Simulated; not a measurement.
# Stack of H-CC-H chair under graphene, shifted by a third of the diagonal in a perpendicular field, part 2 of 3

What dipole does a perpendicular field induce in the stack of H-CC-H chair under graphene, shifted by a third of the diagonal? A positive field points along +c.

Plane-wave DFT, PBE-D3(BJ), built-in PAW.

So far. Step 2 (Relaxation): The lattice constant a goes from 2.487 to 2.492 Å.

In doubt: Bader basins on short bonds can need a finer grid (steps 3, 7), which would bear on Bader charges.

### Step 3. Single point, field 0

A sawtooth potential applies the field, turning back in the middle of the vacuum. With the dipole correction the typed value is the field outside the slab. The induced dipole is small, so the SCF threshold is tight.

The cell differs from the one that the last finished run ended in (c 34.743 → 23.362 Å).

Contents of input.yaml:

```yaml
crystal:
  lattice:
    - [2.4924491944, 0.0, 0.0]
    - [-1.2462245972, 2.15852432, 0.0]
    - [0.0, 0.0, 23.3622572576]
  atoms:
    - { symbol: H, position: [0.6666666667, 0.3333333333, 0.3852367475] }
    - { symbol: C, position: [0.6666666667, 0.3333333333, 0.4327097993] }
    - { symbol: C, position: [0.3333333333, 0.6666666667, 0.4525677562] }
    - { symbol: H, position: [0.3333333333, 0.6666666667, 0.4999672377] }
    - { symbol: C, position: [0.0, 0.0, 0.6147617806] }
    - { symbol: C, position: [0.6666666667, 0.3333333333, 0.6147632525] }
kpoints:
  mp_grid: { grid: [24, 24, 1] }
  band_path:
    path: [[0, 0, 0], [0.5, 0, 0], [0.33333333, 0.33333333, 0], [0, 0, 0]]
    npoints: 16
hamiltonian:
  xc: pbe
  dispersion: d3bj
scf:
  occupations: { method: fermi_dirac, width: 0.02585 }
  convergence: { dr2_threshold: 1.0e-10 }
efield:
  axis: 3
  dipole_correction: true
  ramp_position: 0.97
  ramp_width: 0.06
  amplitude: 0
output:
  dos: { projected: true, e_range: [-6, 5] }
  bader: true
  write_potential: true
  write_density: true
  volumetric_format: npy
  elf: true
```

Launch:

```bash
$ dft run input.yaml --threads 2 --pin off --max-ram 3072MiB --backend cpu --events-out ev --progress --plain --runs-dir out
```

Numbers of over 12 decimals in the logs are rounded to 6 here.

What it wrote:

```text
[...]
Crystal: 6 atoms, lattice volume = 125.689 Å³
Basis set: ecut = 420 eV, 2389 PW (Γ)
Bands: 15, of which v1, the nominal top of the filled ones, is band 9 counted from 1 (8 counted from 0)
Symmetry: 6 space group operations
[...]
k-points: 61 of 576 (time reversal used)
[...]
SCF iter   1: F=—  HF=-1036.421423 eV  |F-HF|=—  |Δ(HF+E_count)|=         —  Δρ=2.99e-3  dr2=5.41e-2  ethr=1.77e-3  p=-0.027 e·Å  D=-3.94e-2 V/Å  ΔV_dip=0.92 eV  dr2_dipole=7.60e-3  V_vac-E_F(+/−)=4.34/3.42 eV  ⟨swp⟩=7.1  Hψ=6106  notcnv=0  defer=4
efield: sawtooth ramp at fractional position 0.9700 (set: `efield.ramp_position`, or a place that a band, a saddle search or an elastic batch's reference lends), width 0.0600; the density the first Hamiltonian is built on has a dipole p = -0.027 e·Å; the dipole correction subtracts the counter field D = -3.94e-2 V/Å, which shifts the + side's vacuum level by +0.92 eV against the − side's; the planar-averaged density in the ramp window peaks in size at 3.4e-5 e/Å³
[...]
SCF iter   2: F=—  HF=-1036.518635 eV  |F-HF|=—  |Δ(HF+E_count)|=   9.72e-2  Δρ=8.60e-3  dr2=9.50e-1  ethr=3.00e-4  p=0.065 e·Å  D=9.35e-2 V/Å  ΔV_dip=-2.19 eV  dr2_dipole=2.59e-1  V_vac-E_F(+/−)=3.02/5.21 eV  ⟨swp⟩=4.5  Hψ=2580  notcnv=0  defer=99  recentre
[...]
SCF iter  13: F=-1036.400906 eV  HF=-1036.400906 eV  |F-HF|=3.98e-11  |Δ(HF+E_count)|=  2.28e-10  Δρ=1.34e-7  dr2=4.77e-11  ethr=1.00e-12  p=0.004 e·Å  D=5.62e-3 V/Å  ΔV_dip=-0.13 eV  dr2_dipole=1.50e-12  V_vac-E_F(+/−)=4.36/4.49 eV  ⟨swp⟩=10.4  Hψ=3976  notcnv=0
SCF 1 converged in 13 iterations: F = -1036.400906 eV  dr2 = 4.77e-11
[...]
NSCF: frozen V_eff on 49 k-points
efield: sawtooth ramp at fractional position 0.9700 (kept from the solve that this one continues, or follows in the run), width 0.0600; the density the first Hamiltonian is built on has a dipole p = 0.004 e·Å; the dipole correction subtracts the counter field D = 5.62e-3 V/Å, which shifts the + side's vacuum level by -0.13 eV against the − side's; the planar-averaged density in the ramp window peaks in size at 4.8e-6 e/Å³
[...]
SCF converged after 13 iterations
Free energy (F): -1036.400906 eV
[...]
Internal energy: -1036.400569 eV  (E = F + TS)
E sigma→0 (E₀):  -1036.400738 eV
Entropy (-TS):   -0.000338 eV (-0.056 meV/atom)
Fermi energy:    -1.105441 eV
Dipole field:    D = 0.005623 V/Å  (p = 0.003906 e·Å, saw-weighted, corrected)
Work function:   Φ+ = 4.3626 eV   Φ− = 4.4940 eV
Levels:          The Fermi level and band energies are counted from a zero that moves with the ramp; work functions are not
[...]
--- Band table (eV; the first three rows and the last of 61) ---
  k-point 0: bands = [... 5 lower, -4.1553, -4.1553, -1.1504, -1.1504, 2.2295, 2.7226, 3.5431, 3.8712, ... 2 higher]
  k-point 1: bands = [... 5 lower, -4.2763, -4.2418, -1.3615, -1.2410, 2.2836, 2.7742, 3.5978, 3.9245, ... 2 higher]
  k-point 2: bands = [... 5 lower, -4.4832, -4.2179, -1.9449, -1.4918, 2.4443, 2.9284, 3.7616, 4.0830, ... 2 higher]
  k-point 60: bands = [... 5 lower, -8.8279, -5.4344, -5.4035, -1.1154, -1.1128, 6.7813, 8.2023, 8.9749, ... 2 higher]
--- Bader charges: 6 sites ---
  site symbol  charge [e]  shift [e]
     0      H     -0.0205     0.0072
     1      C      0.0201     0.0072
     2      C      0.0205     0.0072
     3      H     -0.0174     0.0072
     4      C     -0.0015     0.0000
     5      C     -0.0013     0.0000
  estimated error of the sums over rays = 1.7e-4 e
```

Run time: 83 s. Hardware: 2 threads of Arm Neoverse N1, shared host; peak memory 0.4 GiB.

This step gave:

| Item | Value |
| --- | --- |
| energy at zero smearing | -1036.4007 eV |
| work function, upper face | 4.363 eV |
| work function, lower face | 4.494 eV |
| dipole along the normal | 0.003906 e·Å |
| step between the vacuum levels | -0.1313 eV |

Running mean over a fixed 2.8 Å (it still follows the layers) of the planar mean; the ramp of the sawtooth is left out. Table of electron's electrostatic potential energy less the Fermi level by z:

z (Å), electron's electrostatic potential energy less the Fermi level (eV) and a bar from the least value:
```
        3       4.49 ##############################
        4       4.49 ##############################
        5       4.49 ##############################
        6       4.49 ##############################
        7       4.39 ##############################
        8       3.14 ###########################
        9      -2.44 ############
       10      -7.15 
       11      -6.71 #
       12      -0.03 ##################
       13      -2.65 ############
       14      -7.25 
       15      -6.86 #
       16       1.13 #####################
       17       4.26 #############################
       18       4.36 ##############################
       19       4.36 ##############################
       20       4.36 ##############################
```

The density of states has structure finer than the step of the table below, so its rows give means over 0.25 eV, whole bins alone (the curve runs from -6 to 1.99 eV). Peaks (eV: height): -5.040: 2.28, -3.490: 3.38, -3.270: 4.37, -3.130: 3.08, -2.990: 2.72, -2.750: 4.01, 1.720: 1.08.

Density of states against energy, zero at the Fermi level; means over each step:

energy (eV), density of states (states/eV a cell) and a bar:
```
    -5.75       1.31 ############
    -5.50       1.14 ###########
    -5.25       1.12 ##########
    -5.00       1.75 ################
    -4.75       1.44 #############
    -4.50       1.08 ##########
    -4.25       1.04 ##########
    -4.00       1.31 ############
    -3.75       1.60 ###############
    -3.50       2.65 #########################
    -3.25       2.74 ##########################
    -3.00       1.68 ################
    -2.75       3.20 ##############################
    -2.50       2.01 ###################
    -2.25       1.12 ##########
    -2.00       0.76 #######
    -1.75       0.59 #####
    -1.50       0.51 #####
    -1.25       0.44 ####
    -1.00       0.38 ###
    -0.75       0.33 ###
    -0.50       0.27 ##
    -0.25       0.24 ##
     0.00       0.05 
     0.25       0.03 
     0.50       0.05 
     0.75       0.11 #
     1.00       0.14 #
     1.25       0.23 ##
     1.50       0.33 ###
     1.75       0.65 ######
```

Projected DOS per atom over height of the atomic layer and energy from the Fermi level. Layers: H C C H C2 from below.

Ten even steps from '_' (0.00 states/eV) to '@' (0.80 states/eV), each cell a mean:
```
________--
________::
________..
__________
__________
__________
__....____
__....____
__....____
__....__..
__::::__..
__::::__--
--**##----
==####==..
--@@@@----
..##**..--
__==--__--
__::::__--
__----__==
__====__==
__::::__--
__::::__++
```
Columns: height of the atomic layer (Å) from 9 to 14.4 (not evenly spaced); rows upwards: energy from the Fermi level (eV) from -5.96 to 1.96.

Electronic bands along the path, in eV, zero at the Fermi level:

| point | band 6 | band 7 | band 8 | band 9 | band 10 | band 11 | band 12 | band 13 |
| --- | --- | --- | --- | --- | --- | --- | --- | --- |
| Γ | -3.05 | -3.05 | -0.04 | -0.04 | 3.33 | 3.83 | 4.65 | 4.98 |
| halfway | -5.00 | -4.99 | -2.68 | -2.04 | 5.19 | 5.53 | 6.46 | 6.69 |
| M | -6.03 | -3.48 | -3.37 | -2.31 | 1.66 | 7.06 | 7.48 | 8.23 |
| halfway | -6.05 | -4.97 | -3.58 | -1.73 | 1.42 | 7.81 | 9.34 | 9.58 |
| K | -7.72 | -4.33 | -4.30 | -0.01 | -0.01 | 7.89 | 9.31 | 10.08 |
| halfway | -5.32 | -5.18 | -3.71 | -2.48 | 5.76 | 6.05 | 6.18 | 7.00 |
| Γ | -3.05 | -3.05 | -0.04 | -0.04 | 3.33 | 3.83 | 4.65 | 4.98 |

Electrostatic potential energy in the ca plane at fractional y = 0.333, with atoms of H and C within 0.2 Å of it. With pseudopotentials it is smooth inside the atoms' cores, unlike the true potential.

Ten even steps from '0' (-49 eV) to '9' (3 eV), each cell a mean:
```
99999999999999999999988546899999997447999999
99999999999999999999646103899999984004899999
99999999999999999999404002899999983003899999
99999999999999999999766204899999985115999999
99999999999999999999998657899999997558999999
99999999999999999999999887899999998778999999
99999999999999999999999987899999998778999999
99999999999999999999999887899999998778999999
```
Columns run along c (16.0 Å, from fractional 0.07 to 0.75 of the cell; values clipped at the 3rd and 97th percentile), rows up along a (2.5 Å). Atoms in or near the plane, at fractional coordinates: H at (0.39, 0.67), C at (0.43, 0.67), C at (0.61, 0.67).

Valence density in the ca plane at fractional y = 0.333, with atoms of H and C within 0.2 Å of it. It is the smooth field of the valence electrons, not physical close to the nuclei.

Values in e/Å³, 5 rows by 16 columns, each cell a mean:
```
0.0 0.0 0.0 0.0 0.0 0.0 0.0 0.4 1.2 0.8 0.1 0.0 0.8 1.1 0.1 0.0
0.0 0.0 0.0 0.0 0.0 0.0 0.0 1.0 1.7 0.9 0.1 0.1 1.0 1.2 0.1 0.0
0.0 0.0 0.0 0.0 0.0 0.0 0.0 0.4 1.1 0.8 0.1 0.0 0.8 1.0 0.1 0.0
0.0 0.0 0.0 0.0 0.0 0.0 0.0 0.1 0.5 0.6 0.2 0.0 0.5 0.6 0.1 0.0
0.0 0.0 0.0 0.0 0.0 0.0 0.0 0.1 0.5 0.6 0.2 0.0 0.5 0.6 0.1 0.0
```
Columns run along c (16.0 Å, from fractional 0.07 to 0.75 of the cell), rows up along a (2.5 Å). Atoms in or near the plane, at fractional coordinates: H at (0.39, 0.67), C at (0.43, 0.67), C at (0.61, 0.67).

ELF in the ca plane at fractional y = 0.333, with atoms of H and C within 0.2 Å of it. It is the smooth field of the valence electrons, not physical close to the nuclei.

Values in units of 1e-1, 5 rows by 16 columns, each cell a mean:
```
 0.0  0.0  0.0  0.0  0.0  0.1  4.4  9.3  6.4  5.4  0.9  1.0  6.4  6.6  2.6  0.1
 0.0  0.0  0.0  0.0  0.0  0.3  6.6 10.0  5.0  3.7  0.3  1.3  4.9  4.1  3.2  0.1
 0.0  0.0  0.0  0.0  0.0  0.1  4.1  9.0  6.5  5.5  1.3  1.0  6.4  6.7  2.5  0.1
 0.0  0.0  0.0  0.0  0.0  0.0  0.4  1.9  4.1  5.5  5.3  0.8  5.2  5.8  1.5  0.1
 0.0  0.0  0.0  0.0  0.0  0.0  0.4  2.0  4.2  5.5  5.2  0.7  5.3  5.9  1.6  0.1
```
Columns run along c (16.0 Å, from fractional 0.07 to 0.75 of the cell), rows up along a (2.5 Å). Atoms in or near the plane, at fractional coordinates: H at (0.39, 0.67), C at (0.43, 0.67), C at (0.61, 0.67).

The work function of the upper face is 4.36 eV.

### Step 4. Atoms held, field 0.1 V/Å

input.yaml, as its differences from that of step 3:

```diff
@@ -28,6 +28,4 @@
   ramp_width: 0.06
-  amplitude: 0
+  amplitude: 0.1
 output:
-  dos: { projected: true, e_range: [-6, 5] }
-  bader: true
   write_potential: true
@@ -35,2 +33 @@
   volumetric_format: npy
-  elf: true
```

What it wrote:

```text
[...]
Crystal: 6 atoms, lattice volume = 125.689 Å³
Basis set: ecut = 420 eV, 2389 PW (Γ)
Bands: 15, of which v1, the nominal top of the filled ones, is band 9 counted from 1 (8 counted from 0)
Symmetry: 6 space group operations
[...]
k-points: 61 of 576 (time reversal used)
[...]
k-point 0: bands = [... 5 lower, -4.0825, -4.0825, -1.1634, -1.1634, 2.1460, 2.8433, 3.3016, 4.0050, ... 2 higher]
  k-point 1: bands = [... 5 lower, -4.2504, -4.1690, -1.3745, -1.2540, 2.1995, 2.8955, 3.3559, 4.0585, ... 2 higher]
  k-point 2: bands = [... 5 lower, -4.4104, -4.2364, -1.9579, -1.5048, 2.3583, 3.0514, 3.5181, 4.2173, ... 2 higher]
  k-point 60: bands = [... 5 lower, -8.8411, -5.4417, -5.4283, -1.0408, -1.0381, 6.7634, 8.2256, 8.9401, ... 2 higher]
[key lines of the parts left out:]
SCF converged after 15 iterations
Free energy (F): -1036.402188 eV
Fermi energy:    -1.038987 eV
Dipole field:    D = 0.030787 V/Å  (p = 0.021385 e·Å, saw-weighted, corrected)
```

Wall time 30 s (2 threads); peak memory 0.38 GiB.

The dipole is 0.0214 e·Å, 0.0175 e·Å from its value without field.

### Step 5. Single point, field -0.1 V/Å

input.yaml, as its differences from that of step 4:

```diff
@@ -28,3 +28,3 @@
   ramp_width: 0.06
-  amplitude: 0.1
+  amplitude: -0.1
 output:
```

What it wrote:

```text
[...]
Crystal: 6 atoms, lattice volume = 125.689 Å³
Basis set: ecut = 420 eV, 2389 PW (Γ)
Bands: 15, of which v1, the nominal top of the filled ones, is band 9 counted from 1 (8 counted from 0)
Symmetry: 6 space group operations
[...]
k-points: 61 of 576 (time reversal used)
[...]
k-point 0: bands = [... 5 lower, -4.2080, -4.2080, -1.1576, -1.1576, 2.1835, 2.6310, 3.3534, 4.0594, ... 2 higher]
  k-point 1: bands = [... 5 lower, -4.2945, -4.2730, -1.3687, -1.2482, 2.2381, 2.6835, 3.4067, 4.1122, ... 2 higher]
  k-point 2: bands = [... 5 lower, -4.5360, -4.2147, -1.9520, -1.4989, 2.4007, 2.8394, 3.5662, 4.2686, ... 2 higher]
  k-point 60: bands = [... 5 lower, -8.8345, -5.4434, -5.3980, -1.1713, -1.1687, 6.7826, 8.1763, 8.9935, ... 2 higher]
[key lines of the parts left out:]
SCF converged after 16 iterations
Free energy (F): -1036.401443 eV
Fermi energy:    -1.145484 eV
Dipole field:    D = -0.021173 V/Å  (p = -0.014707 e·Å, saw-weighted, corrected)
```

It took 30 s on 2 threads; peak memory 0.38 GiB; 54 s of CPU time.

The dipole is -0.0147 e·Å, -0.0186 e·Å from its value without field.

### Step 6. Single point, field 0.5 V/Å

input.yaml, as its differences from that of step 5:

```diff
@@ -28,3 +28,3 @@
   ramp_width: 0.06
-  amplitude: -0.1
+  amplitude: 0.5
 output:
```

What it wrote:

```text
[...]
Crystal: 6 atoms, lattice volume = 125.689 Å³
Basis set: ecut = 420 eV, 2389 PW (Γ)
Bands: 15, of which v1, the nominal top of the filled ones, is band 9 counted from 1 (8 counted from 0)
Symmetry: 6 space group operations
[...]
k-points: 61 of 576 (time reversal used)
[...]
k-point 0: bands = [... 5 lower, -3.6911, -3.6911, -1.3251, -1.3251, 1.1572, 2.0680, 3.4418, 4.0783, ... 2 higher]
  k-point 1: bands = [... 5 lower, -3.8590, -3.7776, -1.5361, -1.4156, 1.2114, 2.1217, 3.4939, 4.1283, ... 2 higher]
  k-point 2: bands = [... 5 lower, -4.3357, -4.0190, -2.1195, -1.6664, 1.3734, 2.2814, 3.6479, 4.2768, ... 2 higher]
  k-point 60: bands = [... 5 lower, -9.0025, -5.6316, -5.5602, -0.6486, -0.6458, 6.5995, 8.2713, 8.6966, ... 2 higher]
[key lines of the parts left out:]
SCF converged after 16 iterations
Free energy (F): -1036.423577 eV
Fermi energy:    -0.647211 eV
Dipole field:    D = 0.123157 V/Å  (p = 0.085545 e·Å, saw-weighted, corrected)
```

Run time: 38 s. Hardware: 2 threads; peak memory 0.38 GiB.

The dipole is 0.0855 e·Å, 0.0816 e·Å from its value without field.

### Step 7. Atoms held, field -0.3 V/Å

input.yaml, as its differences from that of step 6:

```diff
@@ -28,4 +28,6 @@
   ramp_width: 0.06
-  amplitude: 0.5
+  amplitude: -0.3
 output:
+  dos: { projected: true, e_range: [-6, 5] }
+  bader: true
   write_potential: true
@@ -33 +35,2 @@
   volumetric_format: npy
+  elf: true
```

What it wrote:

```text
[...]
Crystal: 6 atoms, lattice volume = 125.689 Å³
Basis set: ecut = 420 eV, 2389 PW (Γ)
Bands: 15, of which v1, the nominal top of the filled ones, is band 9 counted from 1 (8 counted from 0)
Symmetry: 6 space group operations
[...]
k-points: 61 of 576 (time reversal used)
[...]
k-point 60: bands = [... 5 lower, -8.8437, -5.4583, -5.3828, -1.2913, -1.2885, 6.7878, 8.1182, 9.0291, ... 2 higher]
--- Bader charges: 6 sites ---
  site symbol  charge [e]  shift [e]
     0      H     -0.0093     0.0072
     1      C      0.0187     0.0070
     2      C      0.0208     0.0073
     3      H     -0.0213     0.0071
     4      C     -0.0045     0.0000
     5      C     -0.0044     0.0000
  estimated error of the sums over rays = 1.7e-4 e
[key lines of the parts left out:]
SCF converged after 18 iterations
Free energy (F): -1036.408106 eV
Fermi energy:    -1.193162 eV
Dipole field:    D = -0.074174 V/Å  (p = -0.051521 e·Å, saw-weighted, corrected)
```

The job ended after 1.8 min (2 threads; peak memory 0.38 GiB).

The dipole is -0.0515 e·Å, -0.0554 e·Å from its value without field.

[end of part 2 of 3]

[Logs are printed without paths, hosts, clocks, repeated set-up lines and the standing remarks that a program may print on its own settings, such as how far it seeks lower states.]

[Hosts, paths, dates, database ids (printed as entryN), source tags and the programs' standing remarks are cut or masked in the printed files.]

[Maps of the electrostatic potential energy from the program leave out the sawtooth potential of an applied field or a dipole correction, so their vacuum need not be flat; planar profiles and work functions include it.]

[The density of states shown here was stored with 400 of the rows of the run's finer table, so its peaks can read low, often by over a quarter, or be missed, and its means over a window can be off by a tenth or more.]
